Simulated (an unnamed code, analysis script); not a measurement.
**MnI2: anisotropy, cost against accuracy**

Which way do the moments of MnI2 point, and how firm is the answer?

Program: the unnamed code. Level of theory: PBE with U = 4 eV on Mn d, PAW set soft_2. Results are calculated unless marked as measured.

The database entry behind the starting cell has ideal inner coordinates that were not refined, so it need not match the best structure at ambient conditions.

## 1. Starting point

Symmetry: P-3m1, No. 164, trigonal system. The conventional cell has a = 4.160 Å, b = 4.160 Å, c = 6.820 Å, α = 90.00°, β = 90.00°, γ = 120.00°. Mn has 6 I at 2.95 Å nearest. Nearest to I lie 3 Mn at 2.95 Å. Farther neighbours and most contacts between anions are not listed.

## 2. Starting state

The work starts on two spin channels, which tell the size of the moments.

Contents of input.yaml:

```yaml
crystal:
  lattice:
    - [4.16, 0.0, 0.0]
    - [-2.08, 3.6026656797, 0.0]
    - [0.0, 0.0, 6.82]
  atoms:
    - { symbol: Mn, position: [0.0, 0.0, 0.0], spin: 4.5 }
    - { symbol: I, position: [0.3333333333, 0.6666666667, 0.25] }
    - { symbol: I, position: [0.6666666667, 0.3333333333, 0.75] }
magnetization:
  spin_polarized: true
kpoints:
  mp_grid: { grid: [5, 5, 3] }
hamiltonian:
  xc: pbe
  hubbard: { sites: [{ species: Mn, l: d, u_eff: 4.0 }] }
scf:
  occupations: { method: fermi_dirac, width: 0.05 }
  max_iter: 120
  convergence: { dr2_threshold: 1.0e-08 }
basis:
  ecutwfc: 550.0
```

Run with:

```console
$ dft run input.yaml --threads 1 --pin off --max-ram 2048MiB --backend cpu --events-out ev --progress --plain --runs-dir out
```

Numbers of over 12 decimals in the logs are rounded to 6 here.

What it wrote:

```text
Mn: projections on atomic orbitals take those of the free atom [Ne] 3s2 3p6 3d5 4s2, of charge +0.00 (hamiltonian.pseudopotentials.projection_atoms); the dataset's partial waves leave at most 9.0e-7 of an orbital's norm unspanned inside its sphere
I: projections on atomic orbitals take those of the free atom [Kr] 4d10 5s2 5p5, of charge +0.00 (hamiltonian.pseudopotentials.projection_atoms); the dataset's partial waves leave at most 9.4e-6 of an orbital's norm unspanned inside its sphere
Engine: dft, aarch64-unknown-linux-gnu
Pseudopotentials: kind: paw
Pseudopotential: Mn, paw, valence charge 15, recommended cutoff 420 eV (normal), Mn.paw
Pseudopotential: I, paw, valence charge 17, recommended cutoff 420 eV (normal), I.paw
Functional definition: PBE
  parameter kappa = 0.804
  parameter beta = 0.066725
  exchange = pbe_x(kappa = kappa, mu = beta*pi^2/3)
  correlation = pbe_c(beta = beta)
Crystal: 3 atoms, lattice volume = 102.212 Å³
Basis set: ecut = 550 eV, 2973 PW (Γ)
Bands: 33, of which v1, the nominal top of the filled ones, is band 25 counted from 1 (24 counted from 0)
Symmetry: 12 space group operations
Space group: P-3m1 (ITA 164), of the structure as read, at distance tolerance 4.7e-5 Å
Magnetic group: BNS 164.85 (UNI 1315), of the structure as read, at distance tolerance 4.7e-5 Å
k-points: 12 of 75
Non-local potential: Mn, projectors of the file, l = 0: 3, l = 1: 2, l = 2: 3, l = 3: 1
Non-local potential: I, projectors of the file, l = 0: 2, l = 1: 2, l = 2: 2, l = 3: 2
PAW form: soft (Blöchl's): semilocal exchange-correlation on the pseudo side does not see the compensation charge
PAW one-centre angular grid: Mn, 590 points (default); XC on 64 Gauss nodes
PAW one-centre angular grid: I, 590 points (default); XC on 64 Gauss nodes
Initial density: superposition of atomic densities (chi_scale 0.1, normalization cell, long waves kept (reshape's long-wave potential 0.12 eV rms))
Starting moments: Σ|m| = 4.5 μB on 1 of 3 sites
Initial wavefunctions: pseudopotential atomic-orbital guess
Functional: x = pbe(κ = 0.804, μ = 0.219515), c = pbe(β = 0.066725)
SCF iter   1: F=—  HF=-18927.391687 eV  |F-HF|=—  |Δ(HF+E_count)|=         —  Δρ=1.19e-1 (↑4.47e-2 ↓1.19e-1)  dr2=4.36e1  dr2_m=1.44e0  M=3.390 μB ∫|m|=3.393 μB  β_m=0.30  ethr=3.10e-3  ⟨swp⟩=8.2  Hψ=3719  notcnv=0  defer=1
preconditioner: auto → Kerker (q_TF=auto, 2.414 Å⁻¹)  [metal: Δε(μ)=0.022 eV  Ē_g=9.660 eV  σ=0.050 eV  W_gap=0.11  n_scr=22 (ndim 8)  ℏωp=16.8 eV  f_vac=0.077  D(μ)=9.27/eV (n_scr^D=110)]
spin=Collinear: Kerker preconditioning applied to the charge; magnetization (m = ρ↑ − ρ↓) channel mixes plain (no charge-response kernel on spin).
SCF iter   2: F=—  HF=-18925.150070 eV  |F-HF|=—  |Δ(HF+E_count)|=    2.24e0  Δρ=3.17e-2 (↑2.01e-2 ↓3.17e-2)  dr2=1.21e0  dr2_m=3.76e-1  M=5.000 μB ∫|m|=5.000 μB  β_m=1.00  ethr=3.10e-3  ⟨swp⟩=3.9  Hψ=1957  notcnv=0  defer=37
preconditioner: auto → Resta (q_TF=auto, 2.414 Å⁻¹)  ε∞=4.0  [insulator: Δε(μ)=1.821 eV  Ē_g=9.731 eV  σ=0.050 eV  W_gap=1.00  n_scr=22 (ndim 8)  ℏωp=16.8 eV  f_vac=0.061  D(μ)=0.00/eV (n_scr^D=0)  ε∞_Penn≈4.0]
spin=Collinear: Resta preconditioning applied to the charge; magnetization (m = ρ↑ − ρ↓) channel mixes plain (no charge-response kernel on spin).
SCF iter   3: F=—  HF=-18925.039181 eV  |F-HF|=—  |Δ(HF+E_count)|=   1.11e-1  Δρ=1.08e-2 (↑8.83e-3 ↓1.08e-2)  dr2=4.08e-1  dr2_m=7.98e-3  M=5.000 μB ∫|m|=5.001 μB  β_m=1.00  ethr=2.47e-3  ⟨swp⟩=2.6  Hψ=1500  notcnv=0  defer=60
SCF iter   4: F=—  HF=-18925.115406 eV  |F-HF|=—  |Δ(HF+E_count)|=   7.62e-2  Δρ=5.78e-3 (↑5.78e-3 ↓2.54e-3)  dr2=3.94e-2  dr2_m=9.93e-3  M=5.000 μB ∫|m|=5.002 μB  β_m=0.30  ethr=8.32e-4  ⟨swp⟩=3.0  Hψ=1752  notcnv=0  defer=65
Mixer restart at iter 4: flushing history
spin-set hold released at iteration 4 (site moments contracting): the magnetisation degrees of freedom join the quasi-Newton model from the next iteration; the mixer history was flushed
SCF iter   5: F=—  HF=-18925.205801 eV  |F-HF|=—  |Δ(HF+E_count)|=   9.04e-2  Δρ=2.95e-3 (↑2.95e-3 ↓2.74e-3)  dr2=1.40e-2  dr2_m=4.70e-3  M=5.000 μB ∫|m|=5.003 μB  β_m=0.61  ethr=8.05e-5  ⟨swp⟩=2.3  Hψ=1278  notcnv=0  defer=65
SCF iter   6: F=—  HF=-18925.308798 eV  |F-HF|=—  |Δ(HF+E_count)|=   1.03e-1  Δρ=2.50e-3 (↑2.50e-3 ↓5.73e-4)  dr2=4.95e-3  dr2_m=1.56e-3  M=5.000 μB ∫|m|=5.003 μB  β_m=0.58  ethr=2.85e-5  ⟨swp⟩=2.0  Hψ=1454  notcnv=0  defer=65
SCF iter   7: F=—  HF=-18925.308732 eV  |F-HF|=—  |Δ(HF+E_count)|=   6.60e-5  Δρ=4.12e-4 (↑3.86e-4 ↓4.12e-4)  dr2=4.16e-4  dr2_m=8.16e-5  M=5.000 μB ∫|m|=5.004 μB  β_m=0.77  ethr=1.01e-5  ⟨swp⟩=2.0  Hψ=1550  notcnv=0  defer=65
SCF iter   8: F=—  HF=-18925.309160 eV  |F-HF|=—  |Δ(HF+E_count)|=   4.27e-4  Δρ=9.40e-5 (↑9.40e-5 ↓8.54e-5)  dr2=4.81e-5  dr2_m=9.45e-7  M=5.000 μB ∫|m|=5.004 μB  β_m=0.88  ethr=8.50e-7  ⟨swp⟩=2.0  Hψ=977  notcnv=0  defer=65
SCF iter   9: F=—  HF=-18925.309250 eV  |F-HF|=—  |Δ(HF+E_count)|=   9.02e-5  Δρ=3.03e-5 (↑1.81e-5 ↓3.03e-5)  dr2=3.53e-6  dr2_m=2.47e-7  M=5.000 μB ∫|m|=5.004 μB  β_m=0.94  ethr=9.82e-8  ⟨swp⟩=2.0  Hψ=979  notcnv=0  defer=65
SCF iter  10: F=—  HF=-18925.309257 eV  |F-HF|=—  |Δ(HF+E_count)|=   6.92e-6  Δρ=1.05e-5 (↑1.05e-5 ↓7.25e-6)  dr2=3.10e-7  dr2_m=4.73e-9  M=5.000 μB ∫|m|=5.004 μB  β_m=0.97  ethr=7.20e-9  ⟨swp⟩=2.0  Hψ=1022  notcnv=0  defer=65
SCF iter  11: F=—  HF=-18925.309257 eV  |F-HF|=—  |Δ(HF+E_count)|=   5.97e-7  Δρ=1.96e-6 (↑1.96e-6 ↓1.91e-6)  dr2=2.14e-8  dr2_m=4.60e-11  M=5.000 μB ∫|m|=5.004 μB  β_m=0.97  ethr=6.32e-10  ⟨swp⟩=2.5  Hψ=1126  notcnv=0  defer=65
SCF iter  12: F=-18925.309257 eV  HF=-18925.309257 eV  |F-HF|=4.86e-9  |Δ(HF+E_count)|=   5.22e-8  Δρ=1.09e-6 (↑1.09e-6 ↓6.90e-7)  dr2=3.48e-9  dr2_m=1.04e-10  M=5.000 μB ∫|m|=5.004 μB  ethr=2.04e-11  ⟨swp⟩=3.0  Hψ=1691  notcnv=0
SCF 1 converged in 12 iterations: F = -18925.309257 eV  dr2 = 3.48e-9
  greatest PAW one-centre occupation: 1.004 electrons in one spin orbital (limit 2), on the Mn atom at site 0 (counted from 0), in its partial waves of l = 1
SCF converged after 12 iterations
Magnetization: 5.0000 μB (27.0000 up, 22.0000 down)
Absolute magnetization: 5.0031 μB (∫|ρ↑−ρ↓|, with the PAW one-centre terms)
Spin contamination: 0.0135 ħ² per cell (⟨S²⟩ above its minimum at these occupations)
Per-site moments (μB) at R_I (Å): [(4.654236, 1.214990), (0.042725, 1.214990), (0.042725, 1.214990)]
Free energy (F): -18925.309257 eV
Harris-Foulkes:  -18925.309257 eV  (|F-HF|=4.86e-9)
Internal energy: -18925.309257 eV  (E = F + TS)
E sigma→0 (E₀):  -18925.309257 eV
Fermi energy:    7.569102 eV
--- Per-component energies (eV) ---
  E_band       = -1119.784907
  E_kinetic    = 673.273677
  E_local      = -6837.869654  (includes V_loc(G=0)·N_el)
  E_nonlocal   = 72.442800
  E_hartree    = 3261.222254
  E_xc         = -365.452758
  E_vxc        = -396.806868  (∫ρ·V_xc dr)
  E_hubbard    = 0.480718  (on-site DFT+U / exact-exchange correction)
  E_vhub       = -9.532184  (the Hubbard potential's part of the band-sum identity)
  E_paw        = -10940.473684  (= ΣΔE_a)
  E_vpaw       = -1143.734016  (= ΣTr[D̂ρ^β])
  E_aug_tail   = -0.000123  (compensation charges beyond the density's cutoff)
  E_ewald      = -4788.932487
  E_smearing   = -0.000000  (= −TS)
  E_closure    = -0.000000  (closes the sum)
  Σ components = -18925.309257   (vs F -18925.309257, Δ=0.00e0)
Occupation matrices written to <dir>
```

It took 19 s on 1 thread of Arm Neoverse N1, shared host; peak memory 0.45 GiB.

Spin moment in the atom's sphere by atom:

```tsv
atom	spin moment in the atom's sphere (μB)
Mn1	4.65
I2	0.04
I3	0.04
```

Tables count atoms from 1; parts of the log count from 0.

The run ends ferromagnetic, with a net moment of 5 μB a cell. With one Mn atom carrying the moment, parallel order of its images is forced by the cell, not found.

## 3. Moments along [001], mesh 4×4×2

Spin–orbit coupling ties the moments to the lattice. One self-consistent run is made for each direction, alike in all else, and the energies are subtracted.

input.yaml, the sections that differ from step 2:

```yaml
crystal:
  lattice:
    - [4.16, 0.0, 0.0]
    - [-2.08, 3.6026656797, 0.0]
    - [0.0, 0.0, 6.82]
  atoms:
    - { symbol: Mn, position: [0.0, 0.0, 0.0], spin: 4.65, spin_axis: [0.0, 0.0, 1.0] }
    - { symbol: I, position: [0.3333333333, 0.6666666667, 0.25] }
    - { symbol: I, position: [0.6666666667, 0.3333333333, 0.75] }
kpoints:
  mp_grid: { grid: [4, 4, 2] }
magnetization:
  noncollinear: true
  spin_orbit: true
output:
  hubbard: { sites: [{ species: Mn, l: d }] }
  write_density: true
  write_potential: true
  elf: true
  volumetric_format: npy
# hamiltonian, scf, basis: as in step 2
```

What it wrote:

```text
[...]
Crystal: 3 atoms, lattice volume = 102.212 Å³
Basis set: ecut = 550 eV, 2973 PW (Γ)
Bands: 60, of which v1, the nominal top of the filled ones, is band 49 counted from 1 (48 counted from 0)
Symmetry: 6 space group operations + 6 with time reversal
[...]
k-points: 8 of 32
Projection manifold: j_resolved (fully-relativistic pseudo-atomic orbitals)
[...]
Starting moments: Σ|m| = 4.65 μB on 1 of 3 sites
[...]
SCF iter   1: F=—  HF=-18933.546995 eV  |F-HF|=—  |Δ(HF+E_count)|=         —  Δρ=1.51e-1  dr2=3.73e1  dr2_m=1.37e0  ethr=3.10e-3  |M|=3.62e0 ∫|m|=3.63e0 μB  |m|>n=0.0e0 m-floor=0.0e0 τ_xc=1.8e-15 mc-row=0.0e0  β_m=0.30  ⟨swp⟩=11.1  Hψ=2641  notcnv=0  defer=3
[...]
spin=Noncollinear: Kerker preconditioning applied to the charge; magnetization (m_x, m_y, m_z) channels mix plain (no charge-response kernel on spin).
SCF iter   2: F=—  HF=-18931.410524 eV  |F-HF|=—  |Δ(HF+E_count)|=    2.14e0  Δρ=3.16e-2  dr2=1.18e0  dr2_m=2.33e-1  ethr=3.10e-3  |M|=4.99e0 ∫|m|=4.99e0 μB  |m|>n=0.0e0 m-floor=0.0e0 τ_xc=2.6e-3 mc-row=0.0e0  β_m=1.00  ⟨swp⟩=4.2  Hψ=1231  notcnv=0  defer=13
[...]
spin=Noncollinear: Resta preconditioning applied to the charge; magnetization (m_x, m_y, m_z) channels mix plain (no charge-response kernel on spin).
SCF iter   3: F=—  HF=-18931.351363 eV  |F-HF|=—  |Δ(HF+E_count)|=   5.92e-2  Δρ=1.76e-2  dr2=4.57e-1  dr2_m=6.13e-3  ethr=2.41e-3  |M|=5.00e0 ∫|m|=5.00e0 μB  |m|>n=0.0e0 m-floor=0.0e0 τ_xc=3.2e-3 mc-row=0.0e0  β_m=1.00  ⟨swp⟩=2.6  Hψ=975  notcnv=0  defer=30
[...]
SCF iter  13: F=-18931.521235 eV  HF=-18931.521235 eV  |F-HF|=1.25e-8  |Δ(HF+E_count)|=   1.22e-7  Δρ=1.78e-6  dr2=4.54e-9  dr2_m=1.18e-9  ethr=2.04e-11  |M|=5.00e0 ∫|m|=5.00e0 μB  |m|>n=0.0e0 m-floor=0.0e0 τ_xc=4.0e-3 mc-row=0.0e0  ⟨swp⟩=15.0  Hψ=2183  notcnv=0
SCF 1 converged in 13 iterations: F = -18931.521235 eV  dr2 = 4.54e-9
[...]
SCF converged after 13 iterations
Magnetization: |M| = 4.9970 μB,  M = (+0.0000, -0.0000, +4.9970) μB
Absolute magnetization: 5.0005 μB (∫|m|, with the PAW one-centre terms)
  site 0: m = (+0.0000, +0.0000, +4.6510) μB, |m| = 4.6510 μB  (R = 1.21 Å)
  site 1: m = (+0.0000, -0.0000, +0.0431) μB, |m| = 0.0431 μB  (R = 1.21 Å)
  site 2: m = (+0.0000, +0.0000, +0.0431) μB, |m| = 0.0431 μB  (R = 1.21 Å)
Free energy (F): -18931.521235 eV
[...]
Internal energy: -18931.521235 eV  (E = F + TS)
E sigma→0 (E₀):  -18931.521235 eV
Fermi energy:    7.711573 eV
[...]
--- Hubbard shell moments (per corrected site; Tr N, ν in electrons; μ in μ_B) ---
  shell 0: Tr N=5.2483  μ_S=(+0.0000, +0.0000, +4.7355)  μ_L=(+0.0000, +0.0000, +0.0205)  μ=(+0.0000, +0.0000, +4.7560)  ν=0.0263 along (+0.000, -0.000, +1.000)
--- Band table (eV; the first three rows and the last of 8) ---
  k-point 0: bands = [... 45 lower, 6.1747, 6.1761, 6.1958, 6.3871, 9.1579, 9.3356, 9.3875, 9.3959, ... 7 higher]
  k-point 1: bands = [... 45 lower, 5.8696, 5.9577, 6.0347, 6.5548, 9.3444, 9.3825, 9.3872, 9.8188, ... 7 higher]
  k-point 2: bands = [... 45 lower, 5.3188, 5.4910, 6.0501, 6.2192, 9.1809, 9.6532, 9.6791, 9.7736, ... 7 higher]
  k-point 7: bands = [... 45 lower, 4.9581, 5.1554, 5.6194, 5.8896, 9.5032, 9.5318, 9.6159, 9.8929, ... 7 higher]
Occupation matrices written to <dir>
--- Occupation matrices: 1 shell (run DFT+U table (all-electron-ortho-atomic); ε = 5.39e-3) ---
  Mn0 d_3D: site group D3d (-3m)
  Mn0 d_3D spinor Tr n = 5.2483  λ = 0.016 0.016 0.017 0.102 0.104 0.998 0.998 0.999 0.999 0.999  [3× z2 0.33 (T2g 1.00) E1/2g(0.67) | 2× xz 0.33 (Eg 1.00) E1/2g(0.50) | 5× z2 0.20 (T2g 0.60) E1/2g(0.60)]
  Tr n, λ and their labels are of the run-group-symmetrised matrices; stabiliser: 12 of 24 elements of G0×{1,Θ} (closed), max defect 3.3e-15 at τ = 1.1e-3
```

It took 78 s on 1 thread; peak memory 0.72 GiB.

It ends ferromagnetic, with 4.65 μB on the largest site. The orbital moment of Mn no. 1 has a size of 0.020 μB.

Orbital moment of the d or f shell by atom:

```tsv
atom	x (μB)	y (μB)	z (μB)	size
Mn1	0.0000	0.0000	0.0205	0.0205
```

## 4. Moments along [100], mesh 4×4×2

input.yaml, the sections that differ from step 3:

```yaml
crystal:
  lattice:
    - [4.16, 0.0, 0.0]
    - [-2.08, 3.6026656797, 0.0]
    - [0.0, 0.0, 6.82]
  atoms:
    - { symbol: Mn, position: [0.0, 0.0, 0.0], spin: 4.65, spin_axis: [1.0, 0.0, 0.0] }
    - { symbol: I, position: [0.3333333333, 0.6666666667, 0.25] }
    - { symbol: I, position: [0.6666666667, 0.3333333333, 0.75] }
output:
  hubbard: { sites: [{ species: Mn, l: d }] }
# kpoints, hamiltonian, scf, basis, magnetization: as in step 3
```

What it wrote:

```text
[...]
Crystal: 3 atoms, lattice volume = 102.212 Å³
Basis set: ecut = 550 eV, 2973 PW (Γ)
Bands: 60, of which v1, the nominal top of the filled ones, is band 49 counted from 1 (48 counted from 0)
Symmetry: 4 space group operations
[...]
k-points: 14 of 32
Projection manifold: j_resolved (fully-relativistic pseudo-atomic orbitals)
[...]
k-point 1: bands = [... 45 lower, 5.9982, 5.9982, 6.2906, 6.2955, 9.3433, 9.3683, 9.4064, 9.8784, ... 7 higher]
  k-point 2: bands = [... 45 lower, 5.3214, 5.4952, 6.0485, 6.2216, 9.1799, 9.6601, 9.6718, 9.7735, ... 7 higher]
  k-point 13: bands = [... 45 lower, 4.9984, 5.0844, 5.7149, 5.8239, 9.4949, 9.5503, 9.6083, 9.9032, ... 7 higher]
Occupation matrices written to <dir>
[...]
Mn0 d_3D: site group D3d (-3m)
[...]
[key lines of the parts left out:]
SCF converged after 13 iterations
Magnetization: |M| = 4.9969 μB,  M = (+4.9969, -0.0000, +0.0000) μB
Free energy (F): -18931.521260 eV
Fermi energy:    7.629222 eV
```

It took 1.9 min on 1 thread; peak memory 0.8 GiB.

It ends ferromagnetic, with 4.65 μB on the largest site. The orbital moment of Mn no. 1 has a size of 0.020 μB.

## 5. Moments along [120], mesh 4×4×2

input.yaml, as its differences from that of step 4:

```diff
@@ -6,3 +6,3 @@
   atoms:
-    - { symbol: Mn, position: [0.0, 0.0, 0.0], spin: 4.65, spin_axis: [1.0, 0.0, 0.0] }
+    - { symbol: Mn, position: [0.0, 0.0, 0.0], spin: 4.65, spin_axis: [0.0, 1.0, 0.0] }
     - { symbol: I, position: [0.3333333333, 0.6666666667, 0.25] }
```

What it wrote:

```text
[...]
Crystal: 3 atoms, lattice volume = 102.212 Å³
Basis set: ecut = 550 eV, 2973 PW (Γ)
Bands: 60, of which v1, the nominal top of the filled ones, is band 49 counted from 1 (48 counted from 0)
Symmetry: 2 space group operations + 2 with time reversal
[...]
k-points: 14 of 32 (time reversal used)
Projection manifold: j_resolved (fully-relativistic pseudo-atomic orbitals)
[...]
k-point 1: bands = [... 45 lower, 5.9982, 5.9982, 6.2906, 6.2955, 9.3433, 9.3683, 9.4064, 9.8784, ... 7 higher]
  k-point 2: bands = [... 45 lower, 5.2347, 5.7551, 5.7769, 6.3080, 9.1800, 9.6429, 9.6977, 9.7634, ... 7 higher]
  k-point 13: bands = [... 45 lower, 4.9923, 5.0925, 5.6875, 5.8479, 9.4940, 9.5561, 9.5990, 9.8864, ... 7 higher]
Occupation matrices written to <dir>
[...]
Mn0 d_3D: site group D3d (-3m)
[...]
[key lines of the parts left out:]
SCF converged after 13 iterations
Magnetization: |M| = 4.9969 μB,  M = (-0.0000, +4.9969, -0.0001) μB
Free energy (F): -18931.521260 eV
Fermi energy:    7.629296 eV
```

Wall time 2 min (1 thread); peak memory 0.8 GiB.

It ends ferromagnetic, with 4.65 μB on the largest site. The orbital moment of Mn no. 1 has a size of 0.020 μB.

## 6. Moments along [001], mesh 5×5×3

The anisotropy is a small difference of large sums over k, so the mesh is changed to 5×5×3.

input.yaml, the sections that differ from step 5:

```yaml
crystal:
  lattice:
    - [4.16, 0.0, 0.0]
    - [-2.08, 3.6026656797, 0.0]
    - [0.0, 0.0, 6.82]
  atoms:
    - { symbol: Mn, position: [0.0, 0.0, 0.0], spin: 4.65, spin_axis: [0.0, 0.0, 1.0] }
    - { symbol: I, position: [0.3333333333, 0.6666666667, 0.25] }
    - { symbol: I, position: [0.6666666667, 0.3333333333, 0.75] }
kpoints:
  mp_grid: { grid: [5, 5, 3] }
# hamiltonian, scf, basis, magnetization, output: as in step 5
```

What it wrote:

```text
[...]
Crystal: 3 atoms, lattice volume = 102.212 Å³
Basis set: ecut = 550 eV, 2973 PW (Γ)
Bands: 60, of which v1, the nominal top of the filled ones, is band 49 counted from 1 (48 counted from 0)
Symmetry: 6 space group operations + 6 with time reversal
[...]
k-points: 12 of 75 (time reversal used)
Projection manifold: j_resolved (fully-relativistic pseudo-atomic orbitals)
[...]
k-point 1: bands = [... 45 lower, 5.8501, 5.9808, 6.0695, 6.5175, 9.3417, 9.3849, 9.3876, 9.7847, ... 7 higher]
  k-point 2: bands = [... 45 lower, 5.4812, 5.6559, 6.1123, 6.2498, 9.2400, 9.6050, 9.6246, 9.7358, ... 7 higher]
  k-point 11: bands = [... 45 lower, 4.8096, 5.0809, 5.4598, 5.8731, 9.3902, 9.6145, 9.6822, 9.7365, ... 7 higher]
Occupation matrices written to <dir>
[...]
Mn0 d_3D: site group D3d (-3m)
[...]
[key lines of the parts left out:]
SCF converged after 13 iterations
Magnetization: |M| = 4.9970 μB,  M = (+0.0000, -0.0000, +4.9970) μB
Free energy (F): -18931.538319 eV
Fermi energy:    7.707398 eV
```

It took 1.7 min on 1 thread; peak memory 0.77 GiB.

It ends ferromagnetic, with 4.65 μB on the largest site. The orbital moment of Mn no. 1 has a size of 0.020 μB.

## 7. Moments along [001], mesh 5×5×3

The non-collinear form of the functional is changed, since energies of turned moments can hang on it.

input.yaml, as its differences from that of step 6:

```diff
@@ -14,2 +14,3 @@
   hubbard: { sites: [{ species: Mn, l: d, u_eff: 4.0 }] }
+  noncollinear_xc: locally_collinear
 scf:
```

What it wrote:

```text
[...]
Crystal: 3 atoms, lattice volume = 102.212 Å³
Basis set: ecut = 550 eV, 2973 PW (Γ)
Bands: 60, of which v1, the nominal top of the filled ones, is band 49 counted from 1 (48 counted from 0)
Symmetry: 6 space group operations + 6 with time reversal
[...]
k-points: 12 of 75 (time reversal used)
Projection manifold: j_resolved (fully-relativistic pseudo-atomic orbitals)
[...]
k-point 1: bands = [... 45 lower, 5.8495, 5.9803, 6.0700, 6.5170, 9.3418, 9.3848, 9.3876, 9.7848, ... 7 higher]
  k-point 2: bands = [... 45 lower, 5.4815, 5.6561, 6.1121, 6.2494, 9.2400, 9.6050, 9.6246, 9.7358, ... 7 higher]
  k-point 11: bands = [... 45 lower, 4.8099, 5.0812, 5.4595, 5.8728, 9.3902, 9.6145, 9.6823, 9.7364, ... 7 higher]
Occupation matrices written to <dir>
[...]
Mn0 d_3D: site group D3d (-3m)
[...]
[key lines of the parts left out:]
SCF converged after 13 iterations
Magnetization: |M| = 4.9970 μB,  M = (+0.0000, -0.0000, +4.9970) μB
Free energy (F): -18931.538305 eV
Fermi energy:    7.707190 eV
```

Run time: 1.9 min. Hardware: 1 thread; peak memory 0.79 GiB.

It ends ferromagnetic, with 4.65 μB on the largest site. The orbital moment of Mn no. 1 has a size of 0.020 μB.

The spin–orbit runs not shown (7) differ from those above in the direction alone.

(Part 1 of 2 ends here.)

[Logs and program files are shortened in this print: banners, set-up blocks, solver, clock and traceback lines can be left out without a mark of their own.]

[Logs are printed without paths, hosts, clocks, repeated set-up lines and the standing remarks that a program may print on its own settings, such as how far it seeks lower states.]

[Hosts, paths, dates, database ids (printed as entryN), source tags and the programs' standing remarks are cut or masked in the printed files.]
